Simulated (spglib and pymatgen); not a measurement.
Simulated powder pattern, Co Kα, λ = 1.79026 Å (kinematic, ideal powder, no thermal factors, no anomalous dispersion; the 14 strongest lines at most, above 1 %, up to 2θ = 90°):

```json
[
 {"2θ (°)": "11.94", "I/Imax (%)": "30"},
 {"2θ (°)": "24.01", "I/Imax (%)": "79"},
 {"2θ (°)": "29.87", "I/Imax (%)": "100"},
 {"2θ (°)": "30.69", "I/Imax (%)": "68"},
 {"2θ (°)": "33.79", "I/Imax (%)": "54"},
 {"2θ (°)": "35.96", "I/Imax (%)": "36"},
 {"2θ (°)": "41.25", "I/Imax (%)": "29"},
 {"2θ (°)": "44.30", "I/Imax (%)": "63"},
 {"2θ (°)": "51.01", "I/Imax (%)": "69"},
 {"2θ (°)": "52.51", "I/Imax (%)": "89"},
 {"2θ (°)": "54.63", "I/Imax (%)": "35"},
 {"2θ (°)": "58.53", "I/Imax (%)": "42"},
 {"2θ (°)": "71.08", "I/Imax (%)": "16"},
 {"2θ (°)": "76.24", "I/Imax (%)": "21"}
]
```

**Question.** Pick the candidate that matches the pattern.
(A) InSe, R3m, hexagonal axes (No. 160), a = b = 4.0467 Å, c = 25.8256 Å, α = β = 90.00°, γ = 120.00°
(B) InSe, P-6m2 (No. 187), a = b = 4.0473 Å, c = 18.0521 Å, α = β = 90.00°, γ = 120.00°
(C) InSe, P6₃/mmc (No. 194), a = b = 4.0417 Å, c = 17.4284 Å, α = β = 90.00°, γ = 120.00°
(D) InSe, C2/m (No. 12), a = 11.6528 Å, b = 4.1093 Å, c = 5.0730 Å, α = γ = 90.00°, β = 109.86°

**Answer.** A, InSe, R3m, hexagonal axes (No. 160), a = b = 4.0467 Å, c = 25.8256 Å, α = β = 90.00°, γ = 120.00°

Other candidates: InSe, DFT-relaxed, Materials Project mp-21405; InSe, DFT-relaxed, Materials Project mp-1079260; InSe, DFT-relaxed, Materials Project mp-20485.

Structure: Materials Project mp-22691, relaxed with DFT. Worked out with spglib and pymatgen to 0.01 Å.
